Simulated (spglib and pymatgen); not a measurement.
Space group Pnma (No. 62); a = 8.1433 Å, b = 5.8135 Å, c = 10.2849 Å, α = 90.00°, β = 90.00°, γ = 90.00°

```csv
atom,site,symmetry,x,y,z
Ba,4c,.m.,0.1467,0.7500,0.4054
Ba,4c,.m.,0.0109,0.2500,0.1673
H,4c,.m.,0.1746,0.2500,0.4204
H,4c,.m.,0.0240,0.7500,0.1077
H,8d,1,0.3207,0.0060,0.1555
Pd,4c,.m.,0.2416,0.7500,0.0825
```

Question: Expand the sites to the full conventional cell.

Answer: 28 atoms, in fractional coordinates:

| atom | x | y | z |
|---|---|---|---|
| Ba | 0.1467 | 0.7500 | 0.4054 |
| Ba | 0.3533 | 0.2500 | 0.9054 |
| Ba | 0.6467 | 0.7500 | 0.0946 |
| Ba | 0.8533 | 0.2500 | 0.5946 |
| Ba | 0.0109 | 0.2500 | 0.1673 |
| Ba | 0.4891 | 0.7500 | 0.6673 |
| Ba | 0.5109 | 0.2500 | 0.3327 |
| Ba | 0.9891 | 0.7500 | 0.8327 |
| H | 0.1746 | 0.2500 | 0.4204 |
| H | 0.3254 | 0.7500 | 0.9204 |
| H | 0.6746 | 0.2500 | 0.0796 |
| H | 0.8254 | 0.7500 | 0.5796 |
| H | 0.0240 | 0.7500 | 0.1077 |
| H | 0.4760 | 0.2500 | 0.6077 |
| H | 0.5240 | 0.7500 | 0.3923 |
| H | 0.9760 | 0.2500 | 0.8923 |
| H | 0.1793 | 0.5060 | 0.6555 |
| H | 0.1793 | 0.9940 | 0.6555 |
| H | 0.3207 | 0.0060 | 0.1555 |
| H | 0.3207 | 0.4940 | 0.1555 |
| H | 0.6793 | 0.5060 | 0.8445 |
| H | 0.6793 | 0.9940 | 0.8445 |
| H | 0.8207 | 0.0060 | 0.3445 |
| H | 0.8207 | 0.4940 | 0.3445 |
| Pd | 0.2416 | 0.7500 | 0.0825 |
| Pd | 0.2584 | 0.2500 | 0.5825 |
| Pd | 0.7416 | 0.7500 | 0.4175 |
| Pd | 0.7584 | 0.2500 | 0.9175 |

Structure: Materials Project mp-1193896, relaxed with DFT. (spglib and pymatgen; tolerance 0.01 Å.)
